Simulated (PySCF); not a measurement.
Gas-phase reaction: SiCl3 + SiH2Cl + O → SiCl3OH + SiHCl

Method: PySCF energies (xtb for GFN2) plus ideal-gas RRHO corrections (1 bar). † marks an energy on the PBE0/def2-TZVP geometry and frequencies; other levels use their own. 6-31G* has spherical d functions here. Open shells (unrestricted): SiCl3 (multiplicity 2), SiH2Cl (multiplicity 2), O (multiplicity 3, electronic degeneracy 9); the rest are closed-shell singlets. GFN2 has no spin-polarisation term. Spin-orbit splitting is ignored; it lowers the true energy and changes the entropy of O. B3LYP is the form with VWN-RPA correlation. SiH2Cl, SiCl3OH, SiHCl: computed as isolated molecules; such fragments, hydroxides, amides, oligomers or adducts are transient or little studied in the gas. The harmonic model lacks anharmonicity and excited electronic states, which grow with temperature; levels with a mode under 35 cm⁻¹ are left out. Internal rotation in SiCl3OH is treated as a harmonic vibration of one conformer, which makes the entropy rough.

```csv
level,"ΔE electronic, kJ","ΔH°(298 K), kJ","ΔS°(298 K), J/K","ΔG°(1400 K), kJ"
B3LYP/def2-TZVP†,-697,-684,-140,-488
GFN2-xTB,-1052,-1042,-141,-844
HF/6-31G*,-416,-403,-142,-206
M06-2X/def2-TZVP†,-726,-713,-140,-518
PBE/def2-SVP,-710,-698,-140,-503
PBE/def2-TZVP†,-716,-703,-140,-507
PBE0/def2-QZVP†,-693,-680,-140,-484
LDA/def2-TZVP†,-842,-829,-140,-633
ωB97M-V/def2-TZVP†,-747,-734,-140,-538
```
ΔH° is lowest at GFN2-xTB and highest at HF/6-31G*. No reference value is set beside these.
